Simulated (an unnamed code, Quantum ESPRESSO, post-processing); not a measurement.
# Band offsets of the AlAs/ZnSe(110) superlattice, 5 + 5 layers, a = 5.62 Å, part 6 of 7

Wanted: the band alignment of the AlAs/ZnSe(110) superlattice, 5 + 5 layers, a = 5.62 Å.

Quantum ESPRESSO 7.5; plane-wave DFT, LDA, GBRV ultrasoft pseudopotentials; cross-check by the unnamed code with PAW datasets.

So far. Step 3 (Self-consistent run of bulk AlAs): The run needed 7 iterations to bring the estimated error under 1e-07 Ry. Step 11 (Self-consistent run of the superlattice): The run needed 11 iterations to bring the estimated error under 1e-07 Ry; the largest force on any atom, held or free, is 0.47 eV/Å.

## 14. Projected density of states

projwfc.x splits the states by atom and orbital; the spilling says how much the atomic basis misses.

Contents of pdos.in:

```
&projwfc
  prefix = 'ab'
  outdir = './out'
  filpdos = 'pdos'
  Emin = 3.434
  Emax = 10.434
  DeltaE = 0.05
  ngauss = 0
  degauss = 0.006
/
```

The run is started by

```sh
$ OMP_NUM_THREADS=1 mpirun -n 4 projwfc.x -in pdos.in > pdos.out
```

Numbers of over 12 decimals in the logs are rounded to 6 here.

Output:

```text
[banner, memory and clock lines left out]
Program PROJWFC v.7.5 starts

          URL

     ./out/ab.save/

     IMPORTANT: XC functional enforced from input :
     Exchange-correlation= PZ
                           (   1   1   0   0   0   0   0)
     Any further DFT definition will be discarded
     Please, verify this is what you really want

     Gaussian broadening (read from input): ngauss,degauss=   0    0.006000

     Calling projwave ....
     one sub-group per band group will be used

     linear algebra parallelized on   4 procs

  Problem Sizes
  natomwfc =          125
  nx       =           63
  nbnd     =          102
  nkstot   =           20
  npwx     =         3220
  nkb      =          315

     Atomic states used for projection
     (read from pseudopotential files):

     state #   1: atom   1 (Al ), wfc  1 (l=0 m= 1)
     state #   2: atom   1 (Al ), wfc  2 (l=1 m= 1)
     state #   3: atom   1 (Al ), wfc  2 (l=1 m= 2)
     state #   4: atom   1 (Al ), wfc  2 (l=1 m= 3)
     state #   5: atom   2 (As ), wfc  1 (l=0 m= 1)
     state #   6: atom   2 (As ), wfc  2 (l=1 m= 1)
     state #   7: atom   2 (As ), wfc  2 (l=1 m= 2)
     state #   8: atom   2 (As ), wfc  2 (l=1 m= 3)
     state #   9: atom   3 (Al ), wfc  1 (l=0 m= 1)
     state #  10: atom   3 (Al ), wfc  2 (l=1 m= 1)
     state #  11: atom   3 (Al ), wfc  2 (l=1 m= 2)
     state #  12: atom   3 (Al ), wfc  2 (l=1 m= 3)
     state #  13: atom   4 (As ), wfc  1 (l=0 m= 1)
     state #  14: atom   4 (As ), wfc  2 (l=1 m= 1)
     state #  15: atom   4 (As ), wfc  2 (l=1 m= 2)
     state #  16: atom   4 (As ), wfc  2 (l=1 m= 3)
     state #  17: atom   5 (Al ), wfc  1 (l=0 m= 1)
     state #  18: atom   5 (Al ), wfc  2 (l=1 m= 1)
     state #  19: atom   5 (Al ), wfc  2 (l=1 m= 2)
     state #  20: atom   5 (Al ), wfc  2 (l=1 m= 3)
     state #  21: atom   6 (As ), wfc  1 (l=0 m= 1)
     state #  22: atom   6 (As ), wfc  2 (l=1 m= 1)
     state #  23: atom   6 (As ), wfc  2 (l=1 m= 2)
     state #  24: atom   6 (As ), wfc  2 (l=1 m= 3)
     state #  25: atom   7 (Al ), wfc  1 (l=0 m= 1)
     state #  26: atom   7 (Al ), wfc  2 (l=1 m= 1)
     state #  27: atom   7 (Al ), wfc  2 (l=1 m= 2)
     state #  28: atom   7 (Al ), wfc  2 (l=1 m= 3)
     state #  29: atom   8 (As ), wfc  1 (l=0 m= 1)
     state #  30: atom   8 (As ), wfc  2 (l=1 m= 1)
     state #  31: atom   8 (As ), wfc  2 (l=1 m= 2)
     state #  32: atom   8 (As ), wfc  2 (l=1 m= 3)
     state #  33: atom   9 (Al ), wfc  1 (l=0 m= 1)
     state #  34: atom   9 (Al ), wfc  2 (l=1 m= 1)
     state #  35: atom   9 (Al ), wfc  2 (l=1 m= 2)
     state #  36: atom   9 (Al ), wfc  2 (l=1 m= 3)
     state #  37: atom  10 (As ), wfc  1 (l=0 m= 1)
     state #  38: atom  10 (As ), wfc  2 (l=1 m= 1)
     state #  39: atom  10 (As ), wfc  2 (l=1 m= 2)
     state #  40: atom  10 (As ), wfc  2 (l=1 m= 3)
     state #  41: atom  11 (Zn ), wfc  1 (l=0 m= 1)
     state #  42: atom  11 (Zn ), wfc  2 (l=1 m= 1)
     state #  43: atom  11 (Zn ), wfc  2 (l=1 m= 2)
     state #  44: atom  11 (Zn ), wfc  2 (l=1 m= 3)
     state #  45: atom  11 (Zn ), wfc  3 (l=2 m= 1)
     state #  46: atom  11 (Zn ), wfc  3 (l=2 m= 2)
     state #  47: atom  11 (Zn ), wfc  3 (l=2 m= 3)
     state #  48: atom  11 (Zn ), wfc  3 (l=2 m= 4)
     state #  49: atom  11 (Zn ), wfc  3 (l=2 m= 5)
     state #  50: atom  11 (Zn ), wfc  4 (l=0 m= 1)
     state #  51: atom  11 (Zn ), wfc  5 (l=1 m= 1)
     state #  52: atom  11 (Zn ), wfc  5 (l=1 m= 2)
     state #  53: atom  11 (Zn ), wfc  5 (l=1 m= 3)
     state #  54: atom  12 (Se ), wfc  1 (l=0 m= 1)
     state #  55: atom  12 (Se ), wfc  2 (l=1 m= 1)
     state #  56: atom  12 (Se ), wfc  2 (l=1 m= 2)
     state #  57: atom  12 (Se ), wfc  2 (l=1 m= 3)
     state #  58: atom  13 (Zn ), wfc  1 (l=0 m= 1)
     state #  59: atom  13 (Zn ), wfc  2 (l=1 m= 1)
     state #  60: atom  13 (Zn ), wfc  2 (l=1 m= 2)
     state #  61: atom  13 (Zn ), wfc  2 (l=1 m= 3)
     state #  62: atom  13 (Zn ), wfc  3 (l=2 m= 1)
     state #  63: atom  13 (Zn ), wfc  3 (l=2 m= 2)
     state #  64: atom  13 (Zn ), wfc  3 (l=2 m= 3)
     state #  65: atom  13 (Zn ), wfc  3 (l=2 m= 4)
     state #  66: atom  13 (Zn ), wfc  3 (l=2 m= 5)
     state #  67: atom  13 (Zn ), wfc  4 (l=0 m= 1)
     state #  68: atom  13 (Zn ), wfc  5 (l=1 m= 1)
     state #  69: atom  13 (Zn ), wfc  5 (l=1 m= 2)
     state #  70: atom  13 (Zn ), wfc  5 (l=1 m= 3)
     state #  71: atom  14 (Se ), wfc  1 (l=0 m= 1)
     state #  72: atom  14 (Se ), wfc  2 (l=1 m= 1)
     state #  73: atom  14 (Se ), wfc  2 (l=1 m= 2)
     state #  74: atom  14 (Se ), wfc  2 (l=1 m= 3)
     state #  75: atom  15 (Zn ), wfc  1 (l=0 m= 1)
     state #  76: atom  15 (Zn ), wfc  2 (l=1 m= 1)
     state #  77: atom  15 (Zn ), wfc  2 (l=1 m= 2)
     state #  78: atom  15 (Zn ), wfc  2 (l=1 m= 3)
     state #  79: atom  15 (Zn ), wfc  3 (l=2 m= 1)
     state #  80: atom  15 (Zn ), wfc  3 (l=2 m= 2)
     state #  81: atom  15 (Zn ), wfc  3 (l=2 m= 3)
     state #  82: atom  15 (Zn ), wfc  3 (l=2 m= 4)
     state #  83: atom  15 (Zn ), wfc  3 (l=2 m= 5)
     state #  84: atom  15 (Zn ), wfc  4 (l=0 m= 1)
     state #  85: atom  15 (Zn ), wfc  5 (l=1 m= 1)
     state #  86: atom  15 (Zn ), wfc  5 (l=1 m= 2)
     state #  87: atom  15 (Zn ), wfc  5 (l=1 m= 3)
     state #  88: atom  16 (Se ), wfc  1 (l=0 m= 1)
     state #  89: atom  16 (Se ), wfc  2 (l=1 m= 1)
     state #  90: atom  16 (Se ), wfc  2 (l=1 m= 2)
     state #  91: atom  16 (Se ), wfc  2 (l=1 m= 3)
     state #  92: atom  17 (Zn ), wfc  1 (l=0 m= 1)
     state #  93: atom  17 (Zn ), wfc  2 (l=1 m= 1)
     state #  94: atom  17 (Zn ), wfc  2 (l=1 m= 2)
     state #  95: atom  17 (Zn ), wfc  2 (l=1 m= 3)
     state #  96: atom  17 (Zn ), wfc  3 (l=2 m= 1)
     state #  97: atom  17 (Zn ), wfc  3 (l=2 m= 2)
     state #  98: atom  17 (Zn ), wfc  3 (l=2 m= 3)
     state #  99: atom  17 (Zn ), wfc  3 (l=2 m= 4)
     state # 100: atom  17 (Zn ), wfc  3 (l=2 m= 5)
     state # 101: atom  17 (Zn ), wfc  4 (l=0 m= 1)
     state # 102: atom  17 (Zn ), wfc  5 (l=1 m= 1)
     state # 103: atom  17 (Zn ), wfc  5 (l=1 m= 2)
     state # 104: atom  17 (Zn ), wfc  5 (l=1 m= 3)
     state # 105: atom  18 (Se ), wfc  1 (l=0 m= 1)
     state # 106: atom  18 (Se ), wfc  2 (l=1 m= 1)
     state # 107: atom  18 (Se ), wfc  2 (l=1 m= 2)
     state # 108: atom  18 (Se ), wfc  2 (l=1 m= 3)
     state # 109: atom  19 (Zn ), wfc  1 (l=0 m= 1)
     state # 110: atom  19 (Zn ), wfc  2 (l=1 m= 1)
     state # 111: atom  19 (Zn ), wfc  2 (l=1 m= 2)
     state # 112: atom  19 (Zn ), wfc  2 (l=1 m= 3)
     state # 113: atom  19 (Zn ), wfc  3 (l=2 m= 1)
     state # 114: atom  19 (Zn ), wfc  3 (l=2 m= 2)
     state # 115: atom  19 (Zn ), wfc  3 (l=2 m= 3)
     state # 116: atom  19 (Zn ), wfc  3 (l=2 m= 4)
     state # 117: atom  19 (Zn ), wfc  3 (l=2 m= 5)
     state # 118: atom  19 (Zn ), wfc  4 (l=0 m= 1)
     state # 119: atom  19 (Zn ), wfc  5 (l=1 m= 1)
     state # 120: atom  19 (Zn ), wfc  5 (l=1 m= 2)
     state # 121: atom  19 (Zn ), wfc  5 (l=1 m= 3)
     state # 122: atom  20 (Se ), wfc  1 (l=0 m= 1)
     state # 123: atom  20 (Se ), wfc  2 (l=1 m= 1)
     state # 124: atom  20 (Se ), wfc  2 (l=1 m= 2)
     state # 125: atom  20 (Se ), wfc  2 (l=1 m= 3)

[... projections of each state ...]
Lowdin Charges:

     Atom #   1: total charge =   2.6106, s =  0.8822,
     Atom #   1: total charge =   2.6106, p =  1.7284, pz=  0.5463, px=  0.5693, py=  0.6128,
     Atom #   1: total charge =   2.6106, d =  0.0000, dz2=  0.0000, dxz=  0.0000, dyz=  0.0000, dx2-y2=  0.0000, dxy=  0.0000,
     Atom #   2: total charge =   5.2299, s =  1.4025,
     Atom #   2: total charge =   5.2299, p =  3.8273, pz=  1.2939, px=  1.2708, py=  1.2626,
     Atom #   2: total charge =   5.2299, d =  0.0000, dz2=  0.0000, dxz=  0.0000, dyz=  0.0000, dx2-y2=  0.0000, dxy=  0.0000,
     Atom #   3: total charge =   2.6594, s =  0.8802,
     Atom #   3: total charge =   2.6594, p =  1.7791, pz=  0.5901, px=  0.5964, py=  0.5926,
     Atom #   3: total charge =   2.6594, d =  0.0000, dz2=  0.0000, dxz=  0.0000, dyz=  0.0000, dx2-y2=  0.0000, dxy=  0.0000,
     Atom #   4: total charge =   5.2848, s =  1.4163,
     Atom #   4: total charge =   5.2848, p =  3.8685, pz=  1.2871, px=  1.2907, py=  1.2906,
     Atom #   4: total charge =   5.2848, d =  0.0000, dz2=  0.0000, dxz=  0.0000, dyz=  0.0000, dx2-y2=  0.0000, dxy=  0.0000,
     Atom #   5: total charge =   2.6590, s =  0.8823,
     Atom #   5: total charge =   2.6590, p =  1.7767, pz=  0.5914, px=  0.5884, py=  0.5969,
     Atom #   5: total charge =   2.6590, d =  0.0000, dz2=  0.0000, dxz=  0.0000, dyz=  0.0000, dx2-y2=  0.0000, dxy=  0.0000,
     Atom #   6: total charge =   5.2883, s =  1.4162,
     Atom #   6: total charge =   5.2883, p =  3.8721, pz=  1.2978, px=  1.2872, py=  1.2872,
     Atom #   6: total charge =   5.2883, d =  0.0000, dz2=  0.0000, dxz=  0.0000, dyz=  0.0000, dx2-y2=  0.0000, dxy=  0.0000,
     Atom #   7: total charge =   2.6594, s =  0.8802,
     Atom #   7: total charge =   2.6594, p =  1.7792, pz=  0.5901, px=  0.5964, py=  0.5926,
     Atom #   7: total charge =   2.6594, d =  0.0000, dz2=  0.0000, dxz=  0.0000, dyz=  0.0000, dx2-y2=  0.0000, dxy=  0.0000,
     Atom #   8: total charge =   5.2848, s =  1.4163,
     Atom #   8: total charge =   5.2848, p =  3.8685, pz=  1.2871, px=  1.2908, py=  1.2906,
     Atom #   8: total charge =   5.2848, d =  0.0000, dz2=  0.0000, dxz=  0.0000, dyz=  0.0000, dx2-y2=  0.0000, dxy=  0.0000,
     Atom #   9: total charge =   2.6107, s =  0.8823,
     Atom #   9: total charge =   2.6107, p =  1.7284, pz=  0.5463, px=  0.5693, py=  0.6129,
     Atom #   9: total charge =   2.6107, d =  0.0000, dz2=  0.0000, dxz=  0.0000, dyz=  0.0000, dx2-y2=  0.0000, dxy=  0.0000,
     Atom #  10: total charge =   5.2299, s =  1.4025,
     Atom #  10: total charge =   5.2299, p =  3.8273, pz=  1.2939, px=  1.2708, py=  1.2626,
     Atom #  10: total charge =   5.2299, d =  0.0000, dz2=  0.0000, dxz=  0.0000, dyz=  0.0000, dx2-y2=  0.0000, dxy=  0.0000,
     Atom #  11: total charge =  20.1444, s =  2.8073,
     Atom #  11: total charge =  20.1444, p =  7.3674, pz=  2.4800, px=  2.4573, py=  2.4301,
     Atom #  11: total charge =  20.1444, d =  9.9697, dz2=  1.9933, dxz=  1.9918, dyz=  1.9966, dx2-y2=  1.9954, dxy=  1.9926,
     Atom #  12: total charge =   5.9292, s =  1.5399,
     Atom #  12: total charge =   5.9292, p =  4.3892, pz=  1.4482, px=  1.4647, py=  1.4764,
     Atom #  12: total charge =   5.9292, d =  0.0000, dz2=  0.0000, dxz=  0.0000, dyz=  0.0000, dx2-y2=  0.0000, dxy=  0.0000,
     Atom #  13: total charge =  20.0957, s =  2.7943,
     Atom #  13: total charge =  20.0957, p =  7.3294, pz=  2.4470, px=  2.4380, py=  2.4443,
     Atom #  13: total charge =  20.0957, d =  9.9720, dz2=  1.9937, dxz=  1.9927, dyz=  1.9970, dx2-y2=  1.9959, dxy=  1.9927,
     Atom #  14: total charge =   5.8849, s =  1.5279,
     Atom #  14: total charge =   5.8849, p =  4.3570, pz=  1.4609, px=  1.4467, py=  1.4495,
     Atom #  14: total charge =   5.8849, d =  0.0000, dz2=  0.0000, dxz=  0.0000, dyz=  0.0000, dx2-y2=  0.0000, dxy=  0.0000,
     Atom #  15: total charge =  20.0946, s =  2.7929,
     Atom #  15: total charge =  20.0946, p =  7.3298, pz=  2.4456, px=  2.4436, py=  2.4406,
     Atom #  15: total charge =  20.0946, d =  9.9719, dz2=  1.9937, dxz=  1.9929, dyz=  1.9969, dx2-y2=  1.9958, dxy=  1.9927,
     Atom #  16: total charge =   5.8813, s =  1.5274,
     Atom #  16: total charge =   5.8813, p =  4.3539, pz=  1.4496, px=  1.4517, py=  1.4527,
     Atom #  16: total charge =   5.8813, d =  0.0000, dz2=  0.0000, dxz=  0.0000, dyz=  0.0000, dx2-y2=  0.0000, dxy=  0.0000,
     Atom #  17: total charge =  20.0957, s =  2.7943,
     Atom #  17: total charge =  20.0957, p =  7.3293, pz=  2.4470, px=  2.4380, py=  2.4443,
     Atom #  17: total charge =  20.0957, d =  9.9720, dz2=  1.9937, dxz=  1.9927, dyz=  1.9970, dx2-y2=  1.9959, dxy=  1.9927,
     Atom #  18: total charge =   5.8849, s =  1.5279,
     Atom #  18: total charge =   5.8849, p =  4.3570, pz=  1.4609, px=  1.4467, py=  1.4495,
     Atom #  18: total charge =   5.8849, d =  0.0000, dz2=  0.0000, dxz=  0.0000, dyz=  0.0000, dx2-y2=  0.0000, dxy=  0.0000,
     Atom #  19: total charge =  20.1443, s =  2.8073,
     Atom #  19: total charge =  20.1443, p =  7.3674, pz=  2.4800, px=  2.4573, py=  2.4301,
     Atom #  19: total charge =  20.1443, d =  9.9697, dz2=  1.9933, dxz=  1.9918, dyz=  1.9966, dx2-y2=  1.9954, dxy=  1.9926,
     Atom #  20: total charge =   5.9291, s =  1.5399,
     Atom #  20: total charge =   5.9291, p =  4.3892, pz=  1.4482, px=  1.4646, py=  1.4763,
     Atom #  20: total charge =   5.9291, d =  0.0000, dz2=  0.0000, dxz=  0.0000, dyz=  0.0000, dx2-y2=  0.0000, dxy=  0.0000,
     Spilling Parameter:   0.0023
```

Numbers from this step:

* spilling of the projection: 0.0023

Gaussian width 0.006 Ry; cut where the computed bands begin to run out. Table of density of states by energy, zero at the Fermi level; read off at these points:

```tsv
energy (eV)	density of states (states/eV a cell)
-3.00	17.5
-2.90	18.4
-2.85	16.6
-2.70	12.6
-2.60	20.1
-2.55	20
-2.35	10.7
-2.20	15.6
-2.05	17
-1.90	12.8
-1.75	8.97
-1.60	10.7
-1.45	8.97
-1.30	9.7
-1.10	4.32
-0.95	3.79
-0.80	3.52
-0.65	0.558
-0.50	0.0713
-0.35	3.1e-5
-0.20	0
0.00	0
0.15	0
0.30	0
0.45	0.0399
0.60	0.239
0.75	0.00168
0.90	0.0392
1.10	1.2
1.25	2.54
1.40	2.83
1.55	7.21
1.70	6.04
1.85	4.51
2.00	9.93
2.10	13.4
2.15	12.1
2.35	10.8
2.50	11.1
2.65	21.5
2.80	14.6
```

Projected DOS an atom over height of the atomic layer and energy from the Fermi level. Columns are the atomic layers from the bottom up.

Ten even steps from '0' (0.00 states/eV) to '9' (1.01 states/eV), each cell a mean:
```
8777878887
4444444544
5656554445
3232322222
3333322222
1111111111
0000000000
0000000000
0000000000
0000000000
0000000000
0000000000
0000000000
1111100000
3232311011
7464722122
6656633233
7666734443
8979857675
5656556965
7898777877
6777679997
```
Columns: height of the atomic layer (Å) from 0 to 17.9; rows upwards: energy from the Fermi level (eV) from -3.00 to 2.80.

Löwdin valence electrons by atom:

```tsv
atom	Löwdin valence electrons (e)
Al1	2.6
As2	5.2
Al3	2.7
As4	5.3
Al5	2.7
As6	5.3
Al7	2.7
As8	5.3
Al9	2.6
As10	5.2
Zn11	20.1
Se12	5.9
Zn13	20.1
Se14	5.9
Zn15	20.1
Se16	5.9
Zn17	20.1
Se18	5.9
Zn19	20.1
Se20	5.9
```

The atomic orbitals miss 0.2 % of the occupied states; for empty states the projections can miss much more.

## 15. The line-up

Each edge is taken over its own crystal's mean potential and then placed on the mean potential of those layers in the superlattice:

```tsv
crystal	valence top − mean (eV)	conduction bottom − mean (eV)	mean in the superlattice (eV)
AlAs	-3.019	-1.723	8.884
ZnSe	3.514	4.639	1.832
```

Valence offset = (3.514 + 1.832) − (-3.019 + 8.884) = -0.520 eV; conduction offset = -0.691 eV.

## 16. Cross-check with the unnamed code of bulk AlAs

A second code with its own PAW datasets, on the same atoms.

Level of this step: plane-wave DFT, LDA, unnamed-code PAW (unnamed code).

Contents of input.yaml:

```yaml
crystal:
  lattice:
    - [5.62, 0.0, 0.0]
    - [0.0, 3.9739401103, 0.0]
    - [0.0, 0.0, 3.9739401103]
  atoms:
    - { symbol: Al, position: [0.0, 0.0, 0.0] }
    - { symbol: As, position: [0.25, 0.5, 0.0] }
    - { symbol: Al, position: [0.5, 0.5, 0.5] }
    - { symbol: As, position: [0.75, 0.0, 0.5] }
kpoints:
  mp_grid: { grid: [6, 8, 8] }
hamiltonian:
  xc: lda
scf:
  occupations: { method: fermi_dirac, width: 0.02 }
  convergence: { dr2_threshold: 1.0e-08 }
output:
  eigenvalues: true
checkpoint:
  write: az.a.run
  compress: false
  write_wavefunctions: false
```

The run is started by

```sh
$ dft run input.yaml --threads 4 --pin off --max-ram 16384MiB --backend cpu --events-out ev --progress --plain --runs-dir out
```

Output:

```text
[...]
Crystal: 4 atoms, lattice volume = 88.752 Å³
Basis set: ecut = 420 eV, 1739 PW (Γ)
Bands: 22, of which v1, the nominal top of the filled ones, is band 18 counted from 1 (17 counted from 0)
Symmetry: 16 space group operations
[...]
k-points: 60 of 384 (time reversal used)
[...]
SCF iter   1: F=—  HF=-10574.984317 eV  |F-HF|=—  |Δ(HF+E_count)|=         —  Δρ=4.00e-3  dr2=7.47e-3  ethr=1.77e-3  ⟨swp⟩=6.5  Hψ=6579  notcnv=0
[...]
SCF iter   7: F=-10574.981875 eV  HF=-10574.981875 eV  |F-HF|=3.82e-10  |Δ(HF+E_count)|=   1.01e-9  Δρ=1.28e-6  dr2=2.03e-9  ethr=2.78e-11  ⟨swp⟩=2.7  Hψ=2948  notcnv=0
SCF 1 converged in 7 iterations: F = -10574.981875 eV  dr2 = 2.03e-9
[...]
SCF converged after 7 iterations
Free energy (F): -10574.981875 eV
[...]
Internal energy: -10574.981875 eV  (E = F + TS)
E sigma→0 (E₀):  -10574.981875 eV
Fermi energy:    7.019571 eV
[...]
--- Band table (eV; the first three rows and the last of 60) ---
  k-point 0: bands = [... 14 lower, 4.1449, 6.3590, 6.3592, 6.3592, 7.6751, 8.3796, 8.5739, 10.6647]
  k-point 1: bands = [... 14 lower, 4.2426, 5.3409, 6.0560, 6.3277, 8.0463, 9.1350, 9.3242, 10.6399]
  k-point 2: bands = [... 14 lower, 3.8649, 4.5243, 5.2756, 6.1958, 8.5047, 9.8110, 10.7961, 11.0615]
  k-point 59: bands = [... 14 lower, 3.0877, 3.0877, 3.4585, 3.4585, 10.6227, 10.6227, 12.0443, 12.0443]
```

The job ended after 1.9 s (4 threads; peak memory 0.47 GiB).

Numbers from this step:

| Quantity | Value |
| --- | --- |
| free energy | -10574.9819 eV |
| Fermi energy | 7.020 eV |
| gap by band count | 1.316 eV |
| symmetry operations | 16 |

## 17. The same in the unnamed code of bulk ZnSe

input.yaml, the sections that differ from step 16:

```yaml
crystal:
  lattice:
    - [5.62, 0.0, 0.0]
    - [0.0, 3.9739401103, 0.0]
    - [0.0, 0.0, 3.9739401103]
  atoms:
    - { symbol: Zn, position: [0.0, 0.0, 0.0] }
    - { symbol: Se, position: [0.25, 0.5, 0.0] }
    - { symbol: Zn, position: [0.5, 0.5, 0.5] }
    - { symbol: Se, position: [0.75, 0.0, 0.5] }
checkpoint:
  write: az.b.run
  compress: false
  write_wavefunctions: false
# kpoints, hamiltonian, scf, output: as in step 16
```

Output:

```text
[...]
Crystal: 4 atoms, lattice volume = 88.752 Å³
Basis set: ecut = 420 eV, 1739 PW (Γ)
Bands: 34, of which v1, the nominal top of the filled ones, is band 28 counted from 1 (27 counted from 0)
Symmetry: 16 space group operations
[...]
k-points: 60 of 384 (time reversal used)
[...]
SCF iter   1: F=—  HF=-17261.691857 eV  |F-HF|=—  |Δ(HF+E_count)|=         —  Δρ=5.37e-3  dr2=1.47e-2  ethr=1.77e-3  ⟨swp⟩=6.0  Hψ=8870  notcnv=0
[...]
SCF iter   3: F=—  HF=-17261.687287 eV  |F-HF|=—  |Δ(HF+E_count)|=   6.01e-4  Δρ=1.76e-3  dr2=1.32e-3  ethr=8.10e-6  ⟨swp⟩=2.0  Hψ=3134  notcnv=0  defer=53
automatic band count: iteration 3 solves 33 bands in place of 34: the levels show a gap, and the empty bands left out lie too high to hold charge; the band table lists the bands solved (type scf.n_extra_bands for more)
SCF iter   4: F=—  HF=-17261.686779 eV  |F-HF|=—  |Δ(HF+E_count)|=   5.07e-4  Δρ=3.04e-4  dr2=7.13e-5  ethr=2.36e-6  ⟨swp⟩=2.0  Hψ=2868  notcnv=0  defer=53
[...]
SCF iter   8: F=-17261.686790 eV  HF=-17261.686790 eV  |F-HF|=1.07e-9  |Δ(HF+E_count)|=   5.24e-8  Δρ=1.37e-6  dr2=1.90e-9  ethr=1.79e-11  ⟨swp⟩=5.0  Hψ=7250  notcnv=0
SCF 1 converged in 8 iterations: F = -17261.686790 eV  dr2 = 1.90e-9
[...]
SCF converged after 8 iterations
Free energy (F): -17261.686790 eV
[...]
Internal energy: -17261.686790 eV  (E = F + TS)
E sigma→0 (E₀):  -17261.686790 eV
Fermi energy:    7.383495 eV
[...]
--- Band table (eV; the first three rows and the last of 60) ---
  k-point 0: bands = [... 24 lower, 4.5121, 6.8043, 6.8044, 6.8044, 7.9385, 9.5637, 10.1299, 12.5142, ... 1 higher]
  k-point 1: bands = [... 24 lower, 4.6201, 5.7902, 6.5493, 6.7556, 8.8190, 9.8568, 10.7397, 12.3264, ... 1 higher]
  k-point 2: bands = [... 24 lower, 4.4623, 4.9228, 5.8596, 6.5911, 9.8015, 10.2180, 12.2482, 12.3383, ... 1 higher]
  k-point 59: bands = [... 24 lower, 3.9007, 3.9007, 3.9883, 3.9883, 12.1532, 12.1532, 12.3674, 12.3674, ... 1 higher]
```

The job ended after 3.2 s (4 threads; peak memory 0.51 GiB; 11 s of CPU time).

This step gave:

* free energy: -17261.6868 eV
* Fermi energy: 7.383 eV
* gap by band count: 1.134 eV

[end of part 6 of 7]

[Logs are printed without paths, hosts, clocks, repeated set-up lines and the standing remarks that a program may print on its own settings, such as how far it seeks lower states.]

[Hosts, paths, dates, database ids (printed as entryN), source tags and the programs' standing remarks are cut or masked in the printed files.]

[Maps of the electrostatic potential energy from the unnamed code leave out the sawtooth potential of an applied field or a dipole correction, so their vacuum need not be flat; planar profiles and work functions include it.]
